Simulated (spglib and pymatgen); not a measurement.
## Hf₃(Cu₂Si)₂: one structure

A powder of Hf3(Cu2Si)2 is hexagonal.

Simulated powder pattern, Cu Kα1, λ = 1.54056 Å (kinematic, ideal powder, no thermal factors, no anomalous dispersion; the 18 strongest lines at most, above 1 %, up to 2θ = 90°):

```csv
2θ (°),I/Imax (%)
22.46,25
28.52,26
33.05,25
36.60,100
40.33,79
44.20,37
45.84,27
50.51,12
54.88,9.5
57.66,11
61.70,17
65.57,22
66.53,32
70.57,8.7
78.68,11
80.16,17
81.04,10
81.05,16
```

Question: Assign Miller indices and find the cell.

Answer: Centring P, a = 6.2542 Å, b = 6.2542 Å, c = 3.9560 Å, α = 90.00°, β = 90.00°, γ = 120.00°. Lines: 22.46° (0001), 28.52° (1 1 -2 0), 33.05° (2 0 -2 0), 36.60° (1 1 -2 1), 40.33° (2 0 -2 1), 44.20° (2 1 -3 0), 45.84° (0002), 50.51° (3 0 -3 0), 54.88° (1 1 -2 2), 57.66° (2 0 -2 2), 61.70° (3 1 -4 0), 65.57° (2 1 -3 2), 66.53° (3 1 -4 1), 70.57° (3 0 -3 2), 78.68° (1 1 -2 3), 80.16° (3 1 -4 2), 81.04° (2 0 -2 3), 81.05° (3 2 -5 1). The structure behind the pattern has space group P-62m (No. 189); the lines alone need not fix it.

The structure is the DFT-relaxed one (GGA, GGA+U or r2SCAN) of Materials Project entry mp-15987. (spglib and pymatgen; tolerance 0.01 Å.)
